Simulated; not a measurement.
## Quick settings and what they miss: Mg2Zn (P1, 6 atoms in the cell)

Self-consistent single point.

```xyz
6
Lattice="5.8008 -1.5319 0.0000 5.8008 1.5319 0.0000 -1.9158 0.0000 6.7335" Properties=species:S:1:pos:R:3 pbc="T T T"
Mg     7.8205     0.0444     1.0419
Mg     2.0038     0.0017     5.7100
Mg    10.7311    -0.0728     1.3939
Mg    -1.0607     0.0864     5.2237
Zn     3.2754    -0.0793     3.3297
Zn     6.2872     0.0194     3.5015
```

Method of the run: PBEsol, PAW files made with PBE (plane waves).

Base settings: basis.ecutwfc = 420 eV; kpoints.mp_grid.grid = 7 7 3; hamiltonian.xc = pbesol; hamiltonian.pseudopotentials = {kind: paw} (the program's default PAW files); scf.occupations.method = fermi_dirac; scf.occupations.width = 0.136 eV.

Tight run (finer mesh or higher cutoff; not a proven limit): basis.ecutwfc: 420 eV → 590 eV; kpoints.mp_grid.grid: 7 7 3 → 10 10 5; scf.convergence.dr2_threshold: default (1e-07 eV) → 1e-09 eV. It gave Fermi level (on the code's own zero) 6.98 eV; pressure -1.03 GPa; largest force (vector length) 0.634 eV/Å.

Quick runs, as changes from the base:
- A: the base itself
- B: basis.ecutwfc: 420 eV → 295 eV; kpoints.mp_grid.grid: 7 7 3 → 4 4 4
- C: basis.ecutwfc: 420 eV → 250 eV; kpoints.mp_grid.grid: 7 7 3 → 6 6 6
- D: basis.ecutwfc: 420 eV → 250 eV; kpoints.mp_grid.grid: 7 7 3 → 1 1 1; scf.occupations.method: fermi_dirac → cold; scf.occupations.width: 0.136 eV → 0.5 eV
- E: kpoints.mp_grid.grid: 7 7 3 → 4 4 4
- F: basis.ecutwfc: 420 eV → 210 eV; kpoints.mp_grid.grid: 7 7 3 → 4 4 4; scf.occupations.method: fermi_dirac → methfessel_paxton; scf.occupations.width: 0.136 eV → 0.272 eV

Energies are extrapolated to zero smearing width, which holds to low order in the width alone.

The count of work is k-points × plane waves × bands × iterations; it is no time. 

Pressures in the table are the program's without its Pulay estimate, at a fixed set of plane waves; the tight run's value above holds the estimate.

The starting cell comes from a database of computed structures (which also holds hypothetical and non-ambient phases and stackings), without a prior relaxation at this level. Its atoms were displaced at random from the sites of space group no. 12.

```
run  energy less tight (meV/atom)  pressure less tight (GPa)  largest miss in a force vector (eV/Å)  count of work / tight
---  ----------------------------  -------------------------  -------------------------------------  ---------------------
A                           -14.8                      -0.09                                  0.014                   0.16
B                            44.0                      -5.34                                  0.051                  0.043
C                           547.4                     -29.23                                  0.051                   0.10
D                         -1501.6                     -40.55                                  0.628                0.00080
E                           -23.6                      -0.08                                  0.032                  0.079
F                          2604.0                    -112.13                                  0.330                  0.025
```

Among the runs at the tight run's level, the energy misses run from 14.8 to 2604.0 meV/atom.

Keys are those of the program.
